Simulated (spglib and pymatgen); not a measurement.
Space group Pnma (No. 62); a = 13.643 Å, b = 7.982 Å, c = 6.374 Å, α = β = γ = 90.00°

| atom | site | symmetry | x | y | z |
|---|---|---|---|---|---|
| Na | 4a | -1 | 0.0000 | 0.0000 | 0.0000 |
| Na | 4c | .m. | 0.2306 | 0.7500 | 0.4944 |
| Zn | 4c | .m. | 0.0913 | 0.2500 | 0.4115 |
| Cl | 4c | .m. | 0.0916 | 0.2500 | 0.7636 |
| Cl | 4c | .m. | 0.4372 | 0.2500 | 0.2326 |
| Cl | 8d | 1 | 0.1654 | 0.0237 | 0.2604 |

Question: Generate every atomic position in the conventional cell.

Answer: 28 atoms, in fractional coordinates:

| atom | x | y | z |
|---|---|---|---|
| Na | 0.0000 | 0.0000 | 0.0000 |
| Na | 0.0000 | 0.5000 | 0.0000 |
| Na | 0.5000 | 0.0000 | 0.5000 |
| Na | 0.5000 | 0.5000 | 0.5000 |
| Na | 0.2306 | 0.7500 | 0.4944 |
| Na | 0.2694 | 0.2500 | 0.9944 |
| Na | 0.7306 | 0.7500 | 0.0056 |
| Na | 0.7694 | 0.2500 | 0.5056 |
| Zn | 0.0913 | 0.2500 | 0.4115 |
| Zn | 0.4087 | 0.7500 | 0.9115 |
| Zn | 0.5913 | 0.2500 | 0.0885 |
| Zn | 0.9087 | 0.7500 | 0.5885 |
| Cl | 0.0916 | 0.2500 | 0.7636 |
| Cl | 0.4084 | 0.7500 | 0.2636 |
| Cl | 0.5916 | 0.2500 | 0.7364 |
| Cl | 0.9084 | 0.7500 | 0.2364 |
| Cl | 0.0628 | 0.7500 | 0.7326 |
| Cl | 0.4372 | 0.2500 | 0.2326 |
| Cl | 0.5628 | 0.7500 | 0.7674 |
| Cl | 0.9372 | 0.2500 | 0.2674 |
| Cl | 0.1654 | 0.0237 | 0.2604 |
| Cl | 0.1654 | 0.4763 | 0.2604 |
| Cl | 0.3346 | 0.5237 | 0.7604 |
| Cl | 0.3346 | 0.9763 | 0.7604 |
| Cl | 0.6654 | 0.0237 | 0.2396 |
| Cl | 0.6654 | 0.4763 | 0.2396 |
| Cl | 0.8346 | 0.5237 | 0.7396 |
| Cl | 0.8346 | 0.9763 | 0.7396 |

Structure: Materials Project mp-616461, relaxed with DFT. By spglib and pymatgen, symprec 0.01 Å.
